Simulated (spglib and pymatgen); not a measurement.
# Pr5CuBi3: one structure

Pr$_{5}$CuBi$_{3}$: hexagonal, a = 9.6950 Å, b = 9.6950 Å, c = 6.6440 Å, α = 90.00°, β = 90.00°, γ = 120.00°.

Task: Give the spacings of the planes (3 -1 1) and (3 -2 3) and the angle between them.

Result: d(3 -1 1) = 2.864 Å, d(3 -2 3) = 1.816 Å, angle between normals 33.6°; both lie in the zone [-1 -6 -3].

Task: Give the spacings of the planes (2 -1 0) and (230) and the angle between them.

Result: d(2 -1 0) = 4.847 Å, d(230) = 1.926 Å, angle between normals 66.6°; both lie in the zone [001].

Task: Give the spacings of the planes (323) and (0 -1 2) and the angle between them.

Result: d(323) = 1.453 Å, d(0 -1 2) = 3.089 Å, angle between normals 67.2°; both lie in the zone [7 -6 -3].

Coordinates from mp-1188561 of the Materials Project (computed, not measured). By spglib and pymatgen, symprec 0.01 Å.
